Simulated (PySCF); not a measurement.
Gas-phase reaction: 2 SnO + 4 F ⇌ SnF4 + SnO2

Energies from PySCF, thermal terms from the rigid-rotor harmonic-oscillator model, ideal gas at 1 bar. † marks an energy on the PBE0/def2-TZVP geometry and frequencies; other levels use their own. MP2 freezes the core. Open shells (unrestricted): F (multiplicity 2); the rest are closed-shell singlets. Spin-orbit splitting is ignored; it lowers the true energy and changes the entropy of F. B3LYP is the form with VWN-RPA correlation. Sn: scalar-relativistic def2 core potential, no spin-orbit coupling. SnO2: computed as isolated molecules; such fragments, hydroxides, amides, oligomers or adducts are transient or little studied in the gas. MP2 isn't extrapolated to the basis-set limit.

```csv
level,"ΔH°(298 K), kJ"
B3LYP/def2-TZVP†,?
BLYP/def2-TZVP†,-1378
MP2/def2-SVP†,-1331
PBE/def2-SVP,-1411
PBE0/def2-TZVP,-1368
r2SCAN/def2-TZVP†,?
LDA/def2-TZVP†,?
```

**Question.** Some entries are withheld; supply them.

**Answer.** 
- B3LYP/def2-TZVP†, ΔH°(298 K), kJ: -1341
- r2SCAN/def2-TZVP†, ΔH°(298 K), kJ: -1421
- LDA/def2-TZVP†, ΔH°(298 K), kJ: -1735
